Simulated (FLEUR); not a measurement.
**1 ML Fe on Os(0001), hcp site, 2 substrate layers: from one collinear state to anisotropy, exchange couplings and Dzyaloshinskii–Moriya interaction**

One state of 1 ML Fe on Os(0001), hcp site, 2 substrate layers is converged without symmetry. Force theorems then give its anisotropy, exchange couplings and Dzyaloshinskii–Moriya interaction.

Calculated with FLEUR MaX-R8.1; LDA (VWN); all-electron FLAPW film, Dirac cores, scalar-relativistic bands.

**1. Starting point**

The cell holds 3 atoms: 2 Os and 1 Fe. Cell: a = 2.734 Å, b = 2.734 Å, c = 18.260 Å, α = 90.0°, β = 90.0°, γ = 120.0°. Pseudomorphic film on a typed substrate lattice, hard-sphere layer spacings, unrelaxed. Vacuum lies along c.

**2. Reference state**

The force theorems are single passes in this state's potential, so it has to be converged first.

No symmetry is used, so that later steps may turn the spins freely; k and −k are joined. FLEUR takes the sheet as a true film: the images along c are dropped, heights are typed in bohr, and the vacuum on both sides is semi-infinite. inpgen writes inp.xml from crystal.txt; cutoffs, mixing, functional, smearing and local orbitals are then set in the file. The k list scf (kpts.xml, not shown) is a Γ-centred 14×14×1 mesh; where the ranks do not divide the number of points, some are split in two of half the weight.

Input file inp.xml:

```
<?xml version="1.0" encoding="UTF-8" standalone="no"?>
<fleurInput fleurInputVersion="0.39">
   <comment>
      FeOs2
   </comment>
   <calculationSetup>
      <cutoffs Kmax="3.6" Gmax="10.8" GmaxXC="10.8" numbands="0"/>
      <scfLoop itmax="120" minDistance="0.00002" maxIterBroyd="15" imix="Anderson" alpha="0.03" precondParam="0.0" spinf="2.0" sdNocoIR="T"/>
      <coreElectrons ctail="F" frcor="F" kcrel="1" coretail_lmax="0"/>
      <xcFunctional name="vwn" relativisticCorrections="F"/>
      <magnetism jspins="2" l_noco="F" l_ss="F">
         <qss>0.0 0.0 0.0</qss>
         <mtNocoParams l_mperp="F" l_mtNocoPot="F" l_relaxSQA="F" mag_mixing_scheme="0" mix_RelaxWeightOffD="1.0" l_constrained="F" mix_constr="1.0"/>
         <sourceFreeMag l_sourceFree="F" l_scaleMag="F" mag_scale="1.0"/>
      </magnetism>
      <soc l_soc="F" theta="0.0" phi="0.0" spav="F"/>
      <expertModes spex="0" secvar="F"/>
      <geometryOptimization l_f="F" forcealpha="1.0" forcemix="BFGS" epsdisp="0.00001" epsforce="0.00001"/>
      <ldaU l_linMix="F" mixParam="0.05" spinf="1.0"/>
   </calculationSetup>
   <cell>
      <bzIntegration valenceElectrons="44.0" mode="hist" fermiSmearingEnergy="0.00183747">
         <kPointListSelection listName="scf"/>
         <xi:include xmlns:xi="http://www.w3.org/2001/XInclude" href="kpts.xml"> </xi:include>
      </bzIntegration>
      <xi:include xmlns:xi="http://www.w3.org/2001/XInclude" href="sym.xml"> </xi:include>
      <filmLattice scale="1.0" dVac="13.57" dTilda="16.07">
         <bravaisMatrixFilm>
            <row-1>    5.1667001356448914     0.0000000143052268</row-1>
            <row-2>   -2.5833500802096001     4.4744935640505812</row-2>
         </bravaisMatrixFilm>
         <vacuumEnergyParameters vacuum="1" spinUp="-.25" spinDown="-.25"/>
         <vacuumEnergyParameters vacuum="2" spinUp="-.25" spinDown="-.25"/>
      </filmLattice>
   </cell>
   <atomSpecies>
      <species name="Osmium (Os)" element="Os" atomicNumber="76">
         <mtSphere radius="2.36" gridPoints="781" logIncrement="0.017"/>
         <atomicCutoffs lmax="6" lnonsphr="6"/>
         <electronConfig flipSpins="F">
            <coreConfig>(1s1/2) (2s1/2) (2p1/2) (2p3/2) (3s1/2) (3p1/2) (3p3/2) (4s1/2) (3d3/2) (3d5/2) (4p1/2) (4p3/2) (5s1/2) (4d3/2) (4d5/2) (4f5/2) (4f7/2)</coreConfig>
            <valenceConfig>(5p1/2) (5p3/2) (6s1/2) (5d3/2) (5d5/2)</valenceConfig>
            <stateOccupation state="(5d3/2)" spinUp="1.200000" spinDown="1.200000"/>
            <stateOccupation state="(5d5/2)" spinUp="1.800000" spinDown="1.800000"/>
         </electronConfig>
         <energyParameters s="6" p="6" d="5" f="5"/>
         <lo type="SCLO" l="1" n="5" eDeriv="0"/>
      </species>
      <species name="Iron (Fe) 2.800" element="Fe" atomicNumber="26">
         <mtSphere radius="2.36" gridPoints="781" logIncrement="0.016"/>
         <atomicCutoffs lmax="6" lnonsphr="6"/>
         <electronConfig flipSpins="F">
            <coreConfig>(1s1/2) (2s1/2) (2p1/2) (2p3/2)</coreConfig>
            <valenceConfig>(3s1/2) (3p1/2) (3p3/2) (4s1/2) (3d3/2) (3d5/2)</valenceConfig>
            <stateOccupation state="(3d3/2)" spinUp="1.4" spinDown="1.0"/>
            <stateOccupation state="(3d5/2)" spinUp="3.0" spinDown="0.6"/>
         </electronConfig>
         <energyParameters s="4" p="4" d="3" f="4"/>
         <lo type="SCLO" l="0" n="3" eDeriv="0"/>
         <lo type="SCLO" l="1" n="3" eDeriv="0"/>
      </species>
   </atomSpecies>
   <atomGroups>
      <atomGroup species="Osmium (Os)">
         <filmPos label="                   1">.0000000000 .0000000000 -4.0248770011</filmPos>
         <force calculate="T" relaxXYZ="TTT"/>
         <nocoParams  alpha="0.0" beta="0.0"/>
      </atomGroup>
      <atomGroup species="Osmium (Os)">
         <filmPos label="                   2">-1.000/3.000 1.000/3.000 .0566242566</filmPos>
         <force calculate="T" relaxXYZ="TTT"/>
         <nocoParams  alpha="0.0" beta="0.0"/>
      </atomGroup>
      <atomGroup species="Iron (Fe) 2.800">
         <filmPos label="                   3">.0000000000 .0000000000 4.0248770011</filmPos>
         <force calculate="T" relaxXYZ="TTT"/>
         <nocoParams  alpha="0.0" beta="0.0"/>
      </atomGroup>
   </atomGroups>
   <output dos="F" band="F" slice="F">
      <bandDOS minEnergy="-.5*Htr" maxEnergy="0.5*Htr" sigma="0.015" storeEVData="T"/>
      <plotting iplot="0" polar="F">
         <plot TwoD="T" vec1="  1.0  0.0  0.0" vec2="  0.0  1.0  0.0" vec3="  0.0  0.0  1.0" zero="  0.0  0.0 -0.5" file="plot"/>
      </plotting>
      <moessbauerParams electricFieldGradient="F" isomerShift="F" coreHyperfine="F" valenceHyperfine="F"/>
   </output>
</fleurInput>
```

Input file crystal.txt:

```
FeOs2
&input film=T cartesian=F /
2.73409996739  0.00000000757  0.00000000000
-1.36704999025  2.36780002446  0.00000000000
0.00000000000  0.00000000000  1.00000000000
1.8897261246
1.0 1.0 1.0

3
76 0.00000000000  0.00000000000  -4.02487700112
76 0.66666666667  0.33333333333  0.05662425657
26 0.00000000000  0.00000000000  4.02487700112 : 2.800

&kpt div1=14 div2=14 div3=1 gamma=T /
```

Launch:

```bash
$ OMP_NUM_THREADS=1 inpgen -f crystal.txt -nosym -noco > inpgen.log  # inp.xml is then edited as shown
$ OMP_NUM_THREADS=1 mpirun -n 4 fleur_MPI > fleur.log
```

What it wrote:

```text
Welcome to FLEUR        (www.flapw.de)
      MaX-Release 8.1          (www.max-centre.eu)

 ========== k-point set info ==========
 Selected k-point list: scf
 k-point list type: mesh
 0 x 0 x 0
 Number of k points: 100

 ------------Calculation Setup---------------------------
 Number of MPI-tasks      :            4
 Number of PE/node        :            4
 Number of OMP-threads    :            1
 k-points in parallel     :            4
 pe's per k-point         :            1
 No of k-point loops      :           25
 Eigenvalue solver        :       lapack
 Number of basis functions:          321
 Approximate size of matrices (H+S) per k-point:         0.003 GB
 --------------------------------------------------------
 [... lines of the core solver left out ...]
 Iteration:     1   Distance:      18.56153348 me/bohr^3
 [... lines of the core solver left out ...]
[... rest left out ...]

--- out.xml (last complete iteration) ---
<iteration numberForCurrentRun="   42" overallNumber="   42">
         <energyParameters units="Htr">
            <atomicEP atomType="1" spin="1" branch="6s" branchLowest="-3.34" branchHighest="1.54" value="-0.4248708176"/>
            <atomicEP atomType="1" spin="1" branch="6p" branchLowest="-1.79" branchHighest="2.57" value="-0.2791085236"/>
            <atomicEP atomType="1" spin="1" branch="5d" branchLowest="-9.99" branchHighest="0.16" value="-0.2892636696"/>
            <atomicEP atomType="1" spin="1" branch="5f" branchLowest="-1.91" branchHighest="2.26" value="-0.0025102761"/>
            <loAtomicEP atomType="1" spin="1" branch="5p" branchLowest="-17.25" branchHighest="-1.79" value="-1.8890358390"/>
            <atomicEP atomType="2" spin="1" branch="6s" branchLowest="-3.34" branchHighest="1.53" value="-0.4455775226"/>
            <atomicEP atomType="2" spin="1" branch="6p" branchLowest="-1.79" branchHighest="2.56" value="-0.3009962989"/>
            <atomicEP atomType="2" spin="1" branch="5d" branchLowest="-9.99" branchHighest="0.15" value="-0.3051213748"/>
            <atomicEP atomType="2" spin="1" branch="5f" branchLowest="-1.91" branchHighest="2.25" value="-0.0248420769"/>
            <loAtomicEP atomType="2" spin="1" branch="5p" branchLowest="-17.26" branchHighest="-1.79" value="-1.8972082953"/>
            <atomicEP atomType="3" spin="1" branch="4s" branchLowest="-3.38" branchHighest="1.18" value="-0.2915296403"/>
            <atomicEP atomType="3" spin="1" branch="4p" branchLowest="-2.14" branchHighest="1.74" value="-0.1536570106"/>
            <atomicEP atomType="3" spin="1" branch="3d" branchLowest="-9.99" branchHighest="-0.14" value="-0.2537891606"/>
            <atomicEP atomType="3" spin="1" branch="4f" branchLowest="-9.99" branchHighest="2.83" value="0.1631578575"/>
            <loAtomicEP atomType="3" spin="1" branch="3s" branchLowest="-29.98" branchHighest="-3.38" value="-3.3877654233"/>
            <loAtomicEP atomType="3" spin="1" branch="3p" branchLowest="-25.56" branchHighest="-2.14" value="-2.1547327111"/>
            <vacuumEP vacuum="1" spin="1" vzIR="-0.2609651598" vzInf="-0.0000234857" value="-0.2500234857"/>
            <vacuumEP vacuum="2" spin="1" vzIR="-0.2943022864" vzInf="0.0241252837" value="-0.2258747163"/>
            <atomicEP atomType="1" spin="2" branch="6s" branchLowest="-3.34" branchHighest="1.53" value="-0.4276306431"/>
            <atomicEP atomType="1" spin="2" branch="6p" branchLowest="-1.79" branchHighest="2.57" value="-0.2817123140"/>
            <atomicEP atomType="1" spin="2" branch="5d" branchLowest="-9.99" branchHighest="0.16" value="-0.2927071786"/>
            <atomicEP atomType="1" spin="2" branch="5f" branchLowest="-1.91" branchHighest="2.25" value="-0.0050887801"/>
            <loAtomicEP atomType="1" spin="2" branch="5p" branchLowest="-17.25" branchHighest="-1.79" value="-1.8925847922"/>
            <atomicEP atomType="2" spin="2" branch="6s" branchLowest="-3.35" branchHighest="1.52" value="-0.4492526928"/>
            <atomicEP atomType="2" spin="2" branch="6p" branchLowest="-1.80" branchHighest="2.56" value="-0.3045348080"/>
            <atomicEP atomType="2" spin="2" branch="5d" branchLowest="-9.99" branchHighest="0.15" value="-0.3093088303"/>
            <atomicEP atomType="2" spin="2" branch="5f" branchLowest="-1.91" branchHighest="2.24" value="-0.0283710702"/>
            <loAtomicEP atomType="2" spin="2" branch="5p" branchLowest="-17.26" branchHighest="-1.80" value="-1.9011651202"/>
            <atomicEP atomType="3" spin="2" branch="4s" branchLowest="-3.28" branchHighest="1.24" value="-0.2754793625"/>
            <atomicEP atomType="3" spin="2" branch="4p" branchLowest="-2.04" branchHighest="1.80" value="-0.1413662370"/>
            <atomicEP atomType="3" spin="2" branch="3d" branchLowest="-9.99" branchHighest="-0.05" value="-0.1798330517"/>
            <atomicEP atomType="3" spin="2" branch="4f" branchLowest="-9.99" branchHighest="2.89" value="0.1724534667"/>
            <loAtomicEP atomType="3" spin="2" branch="3s" branchLowest="-29.93" branchHighest="-3.28" value="-3.2899876531"/>
            <loAtomicEP atomType="3" spin="2" branch="3p" branchLowest="-25.53" branchHighest="-2.04" value="-2.0599048590"/>
            <vacuumEP vacuum="1" spin="2" vzIR="-0.2492010187" vzInf="-0.0000234857" value="-0.2500234857"/>
            <vacuumEP vacuum="2" spin="2" vzIR="-0.2971719967" vzInf="0.0241252837" value="-0.2258747163"/>
         </energyParameters>
         <bandgap value="0.0000019708" units="eV"/>
         <sumValenceSingleParticleEnergies value="-48.6431272067" units="Htr"/>
         <FermiEnergy value="-0.1799312508" units="Htr"/>
         <valenceDensity>
            <mtCharges spin="1">
               <mtCharge atomType="1" total="5.7885418" s="0.2027585" p="3.1100226" d="2.4497855" f="0.0205481"/>
               <mtCharge atomType="2" total="5.8209667" s="0.2024636" p="3.1377022" d="2.4460310" f="0.0279778"/>
               <mtCharge atomType="3" total="8.6501517" s="1.1966110" p="3.1466324" d="4.2936254" f="0.0101540"/>
            </mtCharges>
            <mtCharges spin="2">
               <mtCharge atomType="1" total="5.9471133" s="0.2064836" p="3.1111838" d="2.6023023" f="0.0215459"/>
               <mtCharge atomType="2" total="6.0048041" s="0.2077015" p="3.1464688" d="2.6156158" f="0.0283120"/>
               <mtCharge atomType="3" total="6.2016408" s="1.1913525" p="3.1450254" d="1.8522314" f="0.0101055"/>
            </mtCharges>
            <spinDependentCharge spin="1" total="23.0439201" interstitial="2.6450761" mtSpheres="20.2596602" vacuum1="0.0584249" vacuum2="0.0807589"/>
            <spinDependentCharge spin="2" total="20.9560802" interstitial="2.6745617" mtSpheres="18.1535582" vacuum1="0.0417507" vacuum2="0.0862096"/>
            <totalCharge value="44.0000002916"/>
         </valenceDensity>
         <allElectronCharges>
            <spinDependentCharge spin="1" total="90.0439189" interstitial="2.6512632" mtSpheres="87.2534719" vacuum1="0.0584249" vacuum2="0.0807589"/>
            <spinDependentCharge spin="2" total="87.9560815" interstitial="2.6807721" mtSpheres="85.1473491" vacuum1="0.0417507" vacuum2="0.0862096"/>
            <totalCharge value="178.0000003277"/>
         </allElectronCharges>
         <magneticMomentsInMTSpheres units="muBohr">
            <globalMagMoment atomType="1" vec="0.00000   0.00000  -0.15857"/>
            <localMagMoment atomType="1" vec="0.00000   0.00000  -0.15857"/>
            <globalMagMoment atomType="2" vec="0.00000   0.00000  -0.18383"/>
            <localMagMoment atomType="2" vec="0.00000   0.00000  -0.18383"/>
            <globalMagMoment atomType="3" vec="0.00000   0.00000   2.44852"/>
            <localMagMoment atomType="3" vec="0.00000   0.00000   2.44852"/>
         </magneticMomentsInMTSpheres>
         <moessbauerParams unitsHFF="kG" unitsIS="e/bohr^3" unitsEFG="Htr/bohr^2">
         </moessbauerParams>
         <totalEnergy value="   -35814.8441703398" units="Htr">
            <sumOfEigenvalues value="   -22019.8270844551">
               <coreElectrons value="-21971.1839572484"/>
               <valenceElectrons value="-48.6431272067"/>
            </sumOfEigenvalues>
            <densityCoulombPotentialIntegral value="-61565.7343135488"/>
            <densityEffectivePotentialIntegral value="-62516.1204369357"/>
            <chargeDenXCDenIntegral value="-716.1077320498"/>
            <FockExchangeEnergyValence value="0.0000000000"/>
            <FockExchangeEnergyCore value="0.0000000000"/>
            <atomTypeDependentContributions atomType="1">
               <electronNucleiInteractionDifferentMTs value="21618.8716120235"/>
               <MadelungTerm value="-26.2157938782"/>
            </atomTypeDependentContributions>
            <atomTypeDependentContributions atomType="2">
               <electronNucleiInteractionDifferentMTs value="21620.5514912345"/>
               <MadelungTerm value="-24.3146081643"/>
            </atomTypeDependentContributions>
            <atomTypeDependentContributions atomType="3">
               <electronNucleiInteractionDifferentMTs value="1518.0971554653"/>
               <MadelungTerm value="-4.1119732304"/>
            </atomTypeDependentContributions>
            <tkbTimesEntropy value="0.0013063018"/>
            <freeEnergy value="-35814.8454766416"/>
            <extrapolationTo0K value="-35814.8448234907"/>
         </totalEnergy>
         <densityConvergence units="me/bohr^3">
            <chargeDensity spin="1" distance="0.0000044877"/>
            <chargeDensity spin="2" distance="0.0000057270"/>
            <overallChargeDensity distance="0.0000059277"/>
            <spinDensity distance="0.0000084106"/>
         </densityConvergence>
      </iteration>
```

Run time: 2.1 min. Hardware: 4 MPI ranks of Intel Xeon Platinum 8559C (Emerald Rapids), shared host; peak memory 0.68 GiB; 8.5 min of CPU time.

Spin moment in the muffin-tin sphere by atom:

```tsv
atom	spin moment in the muffin-tin sphere (μB)
Os1	-0.16
Os2	-0.18
Fe3	2.45
```

Numbers from this step:

```yaml
free_energy: -974571.5936 eV
program_s_band_gap_on_this_mesh_in_a_metal_only_a_level_spacing: 1.97e-6 eV
magnetization: 2.088 μB
final_state: ferromagnetic, with opposed induced moments
```

After 42 cycles the largest moment stands at 2.45 μB.

**3. Anisotropy by the force theorem**

Anisotropy is a small difference, so it is taken from sums over occupied states at a frozen potential, where most errors cancel.

One pass with spin–orbit coupling for each direction, from the saved density. The k list mae (kpts.xml, not shown) is a Γ-centred 27×27×1 mesh.

Edit inp.xml of step 2 so:

```diff
@@ -6,4 +6,4 @@
    <calculationSetup>
-      <cutoffs Kmax="3.6" Gmax="10.8" GmaxXC="10.8" numbands="0"/>
-      <scfLoop itmax="120" minDistance="0.00002" maxIterBroyd="15" imix="Anderson" alpha="0.03" precondParam="0.0" spinf="2.0" sdNocoIR="T"/>
+      <cutoffs Kmax="3.6" Gmax="10.8" GmaxXC="10.8" numbands="116"/>
+      <scfLoop itmax="1" minDistance="0.00002" maxIterBroyd="15" imix="Anderson" alpha="0.03" precondParam="0.0" spinf="2.0" sdNocoIR="T"/>
       <coreElectrons ctail="F" frcor="F" kcrel="1" coretail_lmax="0"/>
@@ -15,3 +15,3 @@
       </magnetism>
-      <soc l_soc="F" theta="0.0" phi="0.0" spav="F"/>
+      <soc l_soc="T" theta="0.0" phi="0.0" spav="F"/>
       <expertModes spex="0" secvar="F"/>
@@ -22,3 +22,3 @@
       <bzIntegration valenceElectrons="44.0" mode="hist" fermiSmearingEnergy="0.00183747">
-         <kPointListSelection listName="scf"/>
+         <kPointListSelection listName="mae"/>
          <xi:include xmlns:xi="http://www.w3.org/2001/XInclude" href="kpts.xml"> </xi:include>
@@ -86,2 +86,5 @@
    </output>
+   <forceTheorem>
+      <MAE theta="0.0 1.5707963 1.5707963" phi="0.0 0.0 1.5707963"/>
+   </forceTheorem>
 </fleurInput>
```

Launch:

```bash
$ OMP_NUM_THREADS=1 mpirun -n 4 fleur_MPI -warn_only > fleur.log
```

What it wrote:

```text
[banner, memory and clock lines left out]
Welcome to FLEUR        (www.flapw.de)
      MaX-Release 8.1          (www.max-centre.eu)

 ========== k-point set info ==========
 Selected k-point list: mae
 k-point list type: mesh
 0 x 0 x 0
 Number of k points: 732

 [... set-up left out ...]
 ********************************************************************
 Run finished successfully
 Stop message:
   Forcetheorem MAE
 ********************************************************************

--- out.xml (force theorem) ---
<Forcetheorem_MAE Angles="3" units="Htr">
            <Angle theta="0.0000000" phi="0.0000000" ev-sum="-48.724748480"/>
            <Angle theta="1.5707963" phi="0.0000000" ev-sum="-48.724757183"/>
            <Angle theta="1.5707963" phi="1.5707963" ev-sum="-48.724757169"/>
         </Forcetheorem_MAE>
```

Run time: 1.8 min. Hardware: 4 MPI ranks; peak memory 2 GiB.

Anisotropy energies, by row:

```tsv
axis	x	y	z	band energy less the first axis' (meV a cell)
z	0	0	1	0
x	1	0	0	-0.2368
y	0	1	0	-0.2364
```

Shape anisotropy is not in these numbers.

(Part 1 of 2 ends here.)

[Logs and program files are shortened in this print: banners, set-up blocks, solver, clock and traceback lines can be left out without a mark of their own.]

[Logs are printed without paths, hosts, clocks, repeated set-up lines and the standing remarks that a program may print on its own settings, such as how far it seeks lower states.]

[Hosts, paths, dates, database ids (printed as entryN), source tags and the programs' standing remarks are cut or masked in the printed files.]

[Where a cell is said to come from a database of computed structures, the database is the Materials Project.]
